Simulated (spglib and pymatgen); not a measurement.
```cif
data_Ag4Cr4F24Rb8
_chemical_formula_sum 'Rb8 Cr4 Ag4 F24'
_space_group_name_H-M_alt 'Fm-3m'
_space_group_IT_number 225
_space_group_name_Hall '-F 4 2 3'
_cell_length_a 8.77825
_cell_length_b 8.77825
_cell_length_c 8.77825
_cell_angle_alpha 90.000
_cell_angle_beta 90.000
_cell_angle_gamma 90.000
loop_
_atom_site_label
_atom_site_type_symbol
_atom_site_symmetry_multiplicity
_atom_site_Wyckoff_symbol
_atom_site_fract_x
_atom_site_fract_y
_atom_site_fract_z
_atom_site_occupancy
Rb1 Rb 8 c 0.25000 0.25000 0.25000 1
Cr1 Cr 4 a 0.00000 0.00000 0.00000 1
Ag1 Ag 4 b 0.50000 0.50000 0.50000 1
F1 F 24 e 0.00000 0.00000 0.22145 1
```

Task: Describe the stacking of atomic layers parallel to (110) and the surface mesh of an ideal cut.

Result: Surface mesh 6.207 Å × 8.778 Å, angle 90.0°, area 54.49 Å². The stacking repeats (up to a lateral shift) every 3.104 Å. Layers (atoms within 0.1 Å grouped), per mesh:

| layer | height (Å) | atoms | formal charge | gap to next (Å) |
|---|---|---|---|---|
| 1 | 0.00 | F2 | -2 | 0.35 |
| 2 | 0.35 | F2 | -2 | 1.37 |
| 3 | 1.73 | Ag Cr F2 Rb2 | +4 | 1.37 |

With formal charges Rb +1, Cr +3, Ag +1, F -1: the layers are charged, but a repeat unit that starts at layer 2 has no dipole, Tasker type II (non-polar for that cut).

The structure is the DFT-relaxed one (GGA, GGA+U or r2SCAN) of Materials Project entry mp-1110610. Analysis: spglib and pymatgen, 0.01 Å.
